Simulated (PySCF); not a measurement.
Gas-phase reaction: 3 GaH3 + 2 C3H6 (propylene) ⇌ 3 GaH(CH3)2

Method: PySCF energies plus ideal-gas RRHO corrections (1 bar). † marks an energy on the PBE0/def2-TZVP geometry and frequencies; other levels use their own. CCSD(T) freezes the core. 6-31G* has spherical d functions here. All species are closed-shell singlets. B3LYP is the form with VWN-RPA correlation. Ga: all electrons, no relativistic terms. Methyl groups turn as free rotors in GaH(CH3)2. GaH3, GaH(CH3)2: computed as isolated molecules; such fragments, hydroxides, amides, oligomers or adducts are transient or little studied in the gas. CCSD(T) isn't extrapolated to the basis-set limit; its ΔH°(298 K) is -303.0 kJ in def2-SVP and -365.2 kJ in def2-TZVPP. The harmonic model lacks anharmonicity and excited electronic states, which grow with temperature; levels with a mode under 35 cm⁻¹ are left out. Internal rotation in C3H6 (propylene) is treated as a harmonic vibration of one conformer, which makes the entropy rough.

ΔH° and ΔS° at 298 K: B3LYP/6-31G* -319 kJ, -225 J/K; B3LYP/def2-TZVP† -314 kJ, -225 J/K; CCSD(T)/def2-SVP† -303 kJ, -225 J/K.

**Question.** With the heat capacities included, give log10 K (1 bar) at 500, 600, 800, 1600, 2500 K from B3LYP/6-31G*, B3LYP/def2-TZVP†, CCSD(T)/def2-SVP†.

**Answer.** 
```tsv
T (K)	B3LYP/6-31G*	B3LYP/def2-TZVP†	CCSD(T)/def2-SVP†
500	21.6	21.1	19.9
600	16.0	15.7	14.7
800	9.1	8.9	8.1
1600	-1.4	-1.4	-1.7
2500	-5.2	-5.1	-5.3
```
